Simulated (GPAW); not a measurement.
**STM contrast on 1T-SbTeCl monolayer**

Aim: Tersoff-Hamann images of 1T-SbTeCl monolayer at several biases.

Main program and level: GPAW 26.7.0; GPAW, PAW setups; layer in a repeated cell with vacuum, relaxation of atoms and in-plane cell, in the first sound run; inputs show where later runs differ.

## (1) The starting structure

The cell holds 3 atoms: 1 Cl, 1 Sb and 1 Te. Its edges and angles: a = 4.120 Å, b = 4.120 Å, c = 20.879 Å, α = 90.0°, β = 90.0°, γ = 120.0°. Vacuum lies along c.

## (2) Relaxing the atoms

Forces are removed first; all later runs use this geometry.

Input file run.py:

```python
import json
import numpy as np
from ase import Atoms
from ase.filters import FrechetCellFilter
from ase.optimize import BFGS
from gpaw import GPAW, PW

slab = Atoms(
    ['Cl', 'Sb', 'Te'],
    positions=[
        [2.06000, 1.18934, 9.00000],
        [0.00000, 0.00000, 10.18662],
        [-0.00000, 2.37868, 11.87894]],
    cell=[[4.12, 0.0, 0.0], [-2.06, 3.56802, 0.0], [0.0, 0.0, 20.8789]],
    pbc=[True, True, True])

slab.calc = GPAW(mode=PW(600), xc='PBE', kpts={'size': (9, 9, 1), 'gamma': True},
                 occupations={'name': 'fermi-dirac', 'width': 0.05}, nbands='160%',
                 convergence={'density': 1e-05}, maxiter=200,
                 symmetry={'tolerance': 1e-3}, txt='slab.txt')
result = {}
# The in-plane cell is free; stress needs a cell that repeats along all three vectors
path = []
opt = BFGS(FrechetCellFilter(slab, mask=[1, 1, 0, 0, 0, 1]), maxstep=0.2)
opt.attach(lambda: path.append((slab.get_potential_energy(), slab.positions.tolist(), slab.get_forces().tolist())))
result['relaxed'] = bool(opt.run(fmax=0.02, steps=45))
result['path'] = path
result['cell'] = slab.cell.tolist()
print('in-plane lattice', slab.cell.cellpar().round(4)[[0, 1, 5]])
energy = slab.get_potential_energy()
fermi = slab.calc.get_fermi_level()
v = slab.calc.get_electrostatic_potential().mean((0, 1)) - fermi
n = slab.calc.get_pseudo_density().mean((0, 1))
L = slab.cell[2, 2]
z = np.arange(len(v)) * L / len(v)
low, high = slab.positions[:, 2].min(), slab.positions[:, 2].max()
below, above = np.interp([low - 6.8, high + 6.8], z, v)
slopes = [np.interp(x, z, np.gradient(v, z)) for x in (low - 6.8, high + 6.8)]
eps = np.array([[slab.calc.get_eigenvalues(k, s) for k in range(len(slab.calc.get_ibz_k_points()))]
                for s in range(slab.calc.get_number_of_spins())]) - fermi
top, bottom = eps[eps < 0].max(), eps[eps > 0].min()
dipole = slab.get_dipole_moment()[2]
print(f'energy {energy:.4f} eV, Fermi level {fermi:.4f} eV, dipole {dipole:.5f} e A')
print(f'potential 6.8 A off the faces, from the Fermi level: lower {below:.4f} eV, upper {above:.4f} eV')
print(f'slope of the potential there: lower {slopes[0]:.5f}, upper {slopes[1]:.5f} eV/A')
print(f'nearest levels on the mesh: {top:.4f} and {bottom:.4f} eV')
print('magnetic moment', round(slab.get_magnetic_moment(), 3))
result.update(energy=energy, fermi=fermi, dipole=dipole, below=below, above=above, slopes=slopes, edges=[top, bottom],
              z=z.tolist(), v=v.tolist(), n=n.tolist(), positions=slab.positions.tolist(),
              forces=slab.get_forces(apply_constraint=False).tolist(), moments=slab.get_magnetic_moments().tolist())
json.dump(result, open('result.json', 'w'))
```

Started as:

```console
OMP_NUM_THREADS=1 OPENBLAS_NUM_THREADS=1 python run.py
```

Output:

```text
Step          Energy          fmax
BFGS:    0      -10.353384        1.868937
BFGS:    1      -10.479712        1.564306
BFGS:    2      -10.758424        0.429358
BFGS:    3      -10.770250        0.233300
BFGS:    4      -10.773245        0.203387
BFGS:    5      -10.778300        0.246239
BFGS:    6      -10.786935        0.250930
BFGS:    7      -10.795685        0.173064
BFGS:    8      -10.800542        0.108459
BFGS:    9      -10.801490        0.045508
BFGS:   10      -10.801579        0.024968
BFGS:   11      -10.801617        0.014680
in-plane lattice [  4.1912   4.1912 120.    ]
energy -10.8016 eV, Fermi level -2.4183 eV, dipole 0.13540 e A
potential 6.8 A off the faces, from the Fermi level: lower 5.4559 eV, upper 5.1504 eV
slope of the potential there: lower 0.07729, upper 0.07724 eV/A
nearest levels on the mesh: -0.8228 and 0.7115 eV
magnetic moment 0.0
```

The job ended after 4.8 min (1 thread of AMD EPYC 9R14 (Zen 4), shared host; peak memory 0.45 GiB).

This step gave:

```
dipole along the normal                    : 0.1354 e·Å
levels nearest the Fermi level on the mesh : -0.8228, 0.7115 eV from the Fermi level
```

The electrostatic potential energy of an electron (without an applied field's), less the Fermi level, planar mean by z:

```tsv
z (Å)	electrostatic potential energy of an electron (without an applied field's), less the Fermi level, planar mean (eV)
0.0	5.31
0.5	5.35
1.0	5.38
1.5	5.42
2.0	5.46
2.5	5.50
3.0	5.54
3.5	5.58
4.0	5.62
4.5	5.66
5.0	5.69
5.5	5.73
6.0	5.77
6.5	5.79
7.0	5.75
7.5	5.36
8.0	3.16
8.5	-5.61
9.0	-5.53
9.5	-2.04
10.0	-9.65
10.5	-11.9
11.0	-4.44
11.5	-6.25
12.0	-13.8
12.5	-6.16
13.0	1.53
13.5	3.95
14.0	4.58
14.5	4.77
15.0	4.84
15.5	4.89
16.0	4.93
16.5	4.97
17.0	5.01
17.5	5.05
18.0	5.09
18.5	5.12
19.0	5.16
19.5	5.20
20.0	5.24
20.5	5.28
```

The pseudo valence density, planar mean oscillates, so the rows of the table below give means over windows of 1 Å about each position, cut where the curve ends. Its maxima inside the range that stand out by 2 % of the span (Å: e/Å³): 9.0: 0.349, 10.3: 1.04, 12.5: 0.217. Its minima: 9.6: 0.280, 12.0: 0.0878.

Table of pseudo valence density, planar mean by z; means over each step:

```tsv
z (Å)	pseudo valence density, planar mean (e/Å³)
5	1.4e-5
6	3.6e-4
7	0.00970
8	0.167
9	0.316
10	0.646
11	0.397
12	0.167
13	0.124
14	0.0121
15	7.2e-4
16	4.2e-5
```

The relaxation lowered the energy of the cell by 0.448 eV (energies extrapolated to zero smearing; the optimiser's log prints free energies). The largest force left on a free atom is 0.015 eV/Å.

## (3) The slab's potential

With the geometry fixed, the planar mean of the potential gives the vacuum level on each side.

This step: GPAW, PAW setups; slab in vacuum (GPAW 26.7.0).

The cell differs from the one that the last finished run ended in (c 20.879 → 21.325 Å).

Input file run.py:

```python
import json
import numpy as np
from ase import Atoms
from ase.dft.stm import STM
from gpaw import GPAW, PW

slab = Atoms(
    ['Cl', 'Sb', 'Te'],
    positions=[
        [2.09562, 1.20990, 9.00000],
        [0.00000, -0.00000, 10.58801],
        [-0.00000, 2.41981, 12.32461]],
    cell=[[4.19124, -0.0, 0.0], [-2.09562, 3.62971, 0.0], [0.0, 0.0, 21.3246]],
    pbc=[True, True, False])

slab.calc = GPAW(mode=PW(400), xc='PBE', kpts={'size': (9, 9, 1), 'gamma': True},
                 occupations={'name': 'fermi-dirac', 'width': 0.05}, nbands='160%',
                 convergence={'density': 1e-05}, maxiter=200,
                 poissonsolver={'dipolelayer': 'xy'},
                 symmetry={'tolerance': 1e-3}, txt='slab.txt')
result = {}
energy = slab.get_potential_energy()
fermi = slab.calc.get_fermi_level()
v = slab.calc.get_electrostatic_potential().mean((0, 1)) - fermi
n = slab.calc.get_pseudo_density().mean((0, 1))
L = slab.cell[2, 2]
z = np.arange(len(v)) * L / len(v)
low, high = slab.positions[:, 2].min(), slab.positions[:, 2].max()
below, above = np.interp([low - 6.8, high + 6.8], z, v)
slopes = [np.interp(x, z, np.gradient(v, z)) for x in (low - 6.8, high + 6.8)]
eps = np.array([[slab.calc.get_eigenvalues(k, s) for k in range(len(slab.calc.get_ibz_k_points()))]
                for s in range(slab.calc.get_number_of_spins())]) - fermi
top, bottom = eps[eps < 0].max(), eps[eps > 0].min()
dipole = slab.get_dipole_moment()[2]
print(f'energy {energy:.4f} eV, Fermi level {fermi:.4f} eV, dipole {dipole:.5f} e A')
print(f'potential 6.8 A off the faces, from the Fermi level: lower {below:.4f} eV, upper {above:.4f} eV')
print(f'slope of the potential there: lower {slopes[0]:.5f}, upper {slopes[1]:.5f} eV/A')
print(f'nearest levels on the mesh: {top:.4f} and {bottom:.4f} eV')
print('magnetic moment', round(slab.get_magnetic_moment(), 3))
result.update(energy=energy, fermi=fermi, dipole=dipole, below=below, above=above, slopes=slopes, edges=[top, bottom],
              z=z.tolist(), v=v.tolist(), n=n.tolist(), positions=slab.positions.tolist(),
              forces=slab.get_forces(apply_constraint=False).tolist(), moments=slab.get_magnetic_moments().tolist())

# Images need the states of the whole zone, up to time reversal
slab.calc = slab.calc.fixed_density(symmetry={'point_group': False}, txt='states.txt', nbands='220%',
                                    convergence={'bands': 'CBM+0.8'})
stm = STM(slab)
result['stm'] = []
for bias in [-0.5, 0.5]:
    height = high + 3.5
    current = stm.get_averaged_current(bias, height)
    x, y, h = stm.scan(bias, current)
    i, f = divmod(height / L * stm.ldos.shape[2], 1)
    I = abs((1 - f) * stm.ldos[:, :, int(i)] + f * stm.ldos[:, :, int(i) + 1])
    print(f'bias {bias} V: mean current at 3.5 A {current:.4e}, corrugation {np.ptp(h):.4f} A')
    result['stm'].append(dict(bias=bias, current=current, h=(h - high).tolist(), I=I.tolist()))
json.dump(result, open('result.json', 'w'))
```

Output:

```text
energy -10.6313 eV, Fermi level -2.4979 eV, dipole 0.10180 e A
potential 6.8 A off the faces, from the Fermi level: lower 5.9355 eV, upper 4.7226 eV
slope of the potential there: lower -0.00000, upper 0.00001 eV/A
nearest levels on the mesh: -0.8230 and 0.7124 eV
magnetic moment 0.0
bias -0.5 V: mean current at 3.5 A 0.0000e+00, corrugation 0.0000 A
bias 0.5 V: mean current at 3.5 A 0.0000e+00, corrugation 0.0000 A
```

Run time: 46 s. Hardware: 1 thread; peak memory 0.45 GiB.

This step gave:

* dipole along the normal: 0.1018 e·Å
* levels nearest the Fermi level on the mesh: -0.8230, 0.7124 eV from the Fermi level
* upper work function: 4.723 eV
* lower work function: 5.935 eV
* upper ionisation energy: 5.546 eV

The electrostatic potential energy of an electron (without an applied field's), less the Fermi level, planar mean by z:

```tsv
z (Å)	electrostatic potential energy of an electron (without an applied field's), less the Fermi level, planar mean (eV)
0.0	5.33
0.5	5.94
1.0	5.94
1.5	5.94
2.0	5.94
2.5	5.94
3.0	5.94
3.5	5.94
4.0	5.94
4.5	5.94
5.0	5.94
5.5	5.94
6.0	5.93
6.5	5.93
7.0	5.90
7.5	5.73
8.0	4.87
8.5	0.407
9.0	-8.60
9.5	-2.43
10.0	-4.39
10.5	-12.8
11.0	-8.28
11.5	-3.77
12.0	-10.1
12.5	-12.1
13.0	-1.91
13.5	2.94
14.0	4.28
14.5	4.61
15.0	4.70
15.5	4.72
16.0	4.72
16.5	4.72
17.0	4.72
17.5	4.72
18.0	4.72
18.5	4.72
19.0	4.72
19.5	4.72
20.0	4.72
20.5	4.72
21.0	4.82
```

Table of pseudo valence density, planar mean by z:

z (Å), pseudo valence density, planar mean (e/Å³) and a bar from the least value:
```
     0.00       0.00 
     0.64       0.00 
     1.07       0.00 
     1.71       0.00 
     2.35       0.00 
     2.77       0.00 
     3.41       0.00 
     4.05       0.00 
     4.48       0.00 
     5.12       0.00 
     5.76       0.00 
     6.18       0.00 
     6.82       0.00 
     7.46       0.01 
     7.89       0.05 ##
     8.53       0.26 ###########
     9.17       0.33 ##############
     9.60       0.30 #############
    10.24       0.57 #########################
    10.88       0.69 ##############################
    11.52       0.27 ############
    11.94       0.24 ##########
    12.58       0.16 #######
    13.22       0.14 ######
    13.65       0.05 ##
    14.29       0.01 
    14.93       0.00 
    15.35       0.00 
    15.99       0.00 
    16.63       0.00 
    17.06       0.00 
    17.70       0.00 
    18.34       0.00 
    18.77       0.00 
    19.41       0.00 
    20.05       0.00 
    20.47       0.00 
    21.11       0.00
```

The layer is gapped, so the Fermi level lies somewhere inside the gap, set by smearing and numerics, and these work functions are no property of the material; the band edges below the vacuum level are. The potential is flat to 1.1e-5 eV/Å where it is read, so the vacuum is wide enough. At -0.5 and 0.5 V the search found no usable constant-current contour near the set height, since the window lies inside the gap and carries no current, so the printed corrugation is no image; it is left out.

## (4) Results

| Property | Result |
| --- | --- |
| work function, upper and lower face (Fermi level placed in the gap by the smearing) | 4.723 and 5.935 eV |
| ionisation energy from the upper face (highest filled level on the mesh) | 5.55 eV |
| electron affinity from the upper face (lowest empty Kohn-Sham level on the mesh) | 4.01 eV |
| dipole along the normal | 0.102 e Å |

With plane waves and PBE the ionisation energy from the upper face is 5.55 eV and the Kohn-Sham electron affinity 4.01 eV. The two faces differ by 1.2 eV, the step that the slab's dipole makes (e p/(ε0 A) gives 1.2 eV), so the dipole layer is needed. The levels nearest the Fermi level on the mesh lie 1.54 eV apart, so the slab is gapped there: the smearing puts the Fermi level inside the gap, and from either face the ionisation energy is the work function plus 0.82 eV. Both are Kohn-Sham levels on the mesh, and semilocal gaps are too small, so the affinity tends to come out too large and the ionisation energy too small. With elements this heavy, spin-orbit coupling can move band edges by tenths of an eV. The relaxation of atoms and cell ran in a fully periodic cell without the dipole layer, so the atoms of this polar layer felt a small spurious field. The layer's cell and atoms come from the relaxation; spin-orbit coupling and temperature are left out.

[Logs are printed without paths, hosts, clocks, repeated set-up lines and the standing remarks that a program may print on its own settings, such as how far it seeks lower states.]

[Hosts, paths, dates, database ids (printed as entryN), source tags and the programs' standing remarks are cut or masked in the printed files.]
